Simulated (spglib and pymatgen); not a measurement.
Space group C2/m (No. 12); a = 10.5885 Å, b = 4.1444 Å, c = 10.0137 Å, α = γ = 90.00°, β = 119.52°

| atom | site | symmetry | x | y | z |
|---|---|---|---|---|---|
| Gd | 4i | m | 0.0019 | 0.0000 | 0.6733 |
| Gd | 4i | m | 0.1870 | 0.0000 | 0.1026 |
| Co | 4i | m | 0.2733 | 0.0000 | 0.6185 |
| Si | 4i | m | 0.3455 | 0.0000 | 0.4346 |
| Si | 4i | m | 0.0002 | 0.5000 | 0.1278 |

Task: Decompose the zone-centre vibrations into irreducible representations and say which are IR or Raman active.

Result: Point group 2/m, 10 atoms in the primitive cell, 30 modes. Γ = 10Ag + 5Bg + 5Au + 10Bu. Acoustic: Au + 2Bu. IR active: 4Au + 8Bu. Raman active: 10Ag + 5Bg. Silent: none. (Labels as in phonopy's character tables, standard setting.)

Task: Which tensor components does the point group allow?

Result: 
```
Property                                                                                                     Value
------------------------  ----------------------------------------------------------------------------------------
Point group                                                                                                    2/m
Centre of inversion                                                                                            yes
Chiral (Sohncke) group                                                                                          no
Spontaneous polarisation                                                                                 forbidden
Dielectric tensor                                                       4 independent; non-zero ε11, ε22, ε33, ε13
Piezoelectric tensor                                                                                      all zero
Elastic tensor            13 independent; non-zero C11, C12, C13, C15, C22, C23, C25, C33, C35, C44, C46, C55, C66
```

(Cartesian frame: b along y, a along x; Voigt indices.)

The structure is the DFT-relaxed one (GGA, GGA+U or r2SCAN) of Materials Project entry mp-1080595. Worked out with spglib and pymatgen to 0.01 Å.
